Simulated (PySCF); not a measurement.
```xyz
9

C     -1.5389    -0.1297    -0.1158
C     -0.3740     0.5479     0.0216
C      0.8211    -0.1933     0.0568
O      1.9438     0.4152     0.1863
H     -2.4911     0.3874    -0.1492
H     -1.5622    -1.2120    -0.1973
H     -0.3261     1.6275     0.1048
H      0.8155    -1.2806    -0.0240
H      2.7204    -0.1770     0.2009
```

Charge 1, multiplicity 1.

Give the Mulliken and meta-Löwdin atomic charges from TPSSh-D3(BJ)/def2-TZVP run with PySCF.


```json
[
 {"atom": "C1", "Mulliken (e)": "-0.11", "meta-Löwdin (e)": "-0.03"},
 {"atom": "C2", "Mulliken (e)": "-0.09", "meta-Löwdin (e)": "-0.12"},
 {"atom": "C3", "Mulliken (e)": "0.17", "meta-Löwdin (e)": "0.31"},
 {"atom": "O4", "Mulliken (e)": "-0.18", "meta-Löwdin (e)": "-0.27"},
 {"atom": "H5", "Mulliken (e)": "0.21", "meta-Löwdin (e)": "0.19"},
 {"atom": "H6", "Mulliken (e)": "0.20", "meta-Löwdin (e)": "0.17"},
 {"atom": "H7", "Mulliken (e)": "0.21", "meta-Löwdin (e)": "0.18"},
 {"atom": "H8", "Mulliken (e)": "0.20", "meta-Löwdin (e)": "0.16"},
 {"atom": "H9", "Mulliken (e)": "0.39", "meta-Löwdin (e)": "0.41"}
]
```
